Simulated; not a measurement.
DFT, LDA, plane waves, its soft PAW files of 3 December: Li2Ca, supercell, atoms displaced (from the phase in space group 194, mp-570466) (Li16Ca8), 24 atoms. Basis and mesh were picked for this test and aren't claimed converged.

- cell = 6.19, 12.39, 10.18 Å; 90, 90, 120°
- distance to the nearest atom = 3.00 to 3.62 Å
- task = single point
- k mesh = 4×2×2
- hamiltonian.xc = lda
- kind of files = paw
- scf.occupations.method = fermi_dirac
- scf.occupations.width = 0.1 eV
- output.forces = true
- binding of workers (--pin) = off
- k-point pools (--kpoint-pools) = 1
- memory maximum (--max-ram) = 8GiB
- accuracy = medium (default)
- basis.precision = auto (default)
- basis.xc_grid = 1 (default)
- scf.eigensolver.kind = auto (default)
- scf.convergence.dr2_threshold = 6.76561e-07 (default)
- scf.lower_state_search = light (default)
- k-points after symmetry = 12
- bands at the start = 88
- electrons = 128
- plane waves at Γ = 13229
- cutoff (eV) = 420
- FFT grid = 45×90×72
- symmetry operations = 1

Settings of this run: scf.mixing.algorithm = anderson, scf.mixing.preconditioner = auto, scf.mixing.ndim = 1, scf.algorithm = auto; 4 threads.

| iteration | dr2 (eV) | Hψ |
|---|---|---|
| 1 | 2.08e0 | 6040 |
| 2 | 1.09e0 | 1323 |
| 3 | 5.13e-1 | 1087 |
| 4 | 2.40e-1 | 1056 |
| 5 | 1.12e-1 | 1056 |
| 6 | 5.13e-2 | 1077 |
| 7 | 2.43e-2 | 1061 |
| 8 | 1.15e-2 | 1056 |
| 9 | 5.46e-3 | 1058 |
| 10 | 2.59e-3 | 1060 |
| 11 | 1.22e-3 | 1073 |
| 12 | 5.94e-4 | 1059 |
| 13 | 2.90e-4 | 1057 |
| 14 | 1.42e-4 | 1056 |
| 15 | 6.95e-5 | 1059 |
| 16 | 3.43e-5 | 1060 |
| 17 | 1.71e-5 | 1056 |
| 18 | 8.58e-6 | 1056 |
| 19 | 4.32e-6 | 1056 |
| 20 | 2.19e-6 | 1056 |
| 21 | 1.12e-6 | 1057 |
| 22 | 5.35e-7 | 2149 |

It converged after 22 SCF iterations.

### Question
The cycle is slow. Which setting should be changed?

### Answer
Several could match; the one computed here: scf.mixing.ndim = not set (8 SCF iterations) or scf.mixing.ndim = 16 (8 SCF iterations) or scf.mixing.ndim = 4 (9 SCF iterations), all else kept. In that run the program took: scf.eigensolver.kind band_cg, --slots 4. The first change moves the result by: energy under 0.001 meV/atom, forces (largest component) 0.13 meV/Å. Counts are of single runs.

Keys are those of the program.
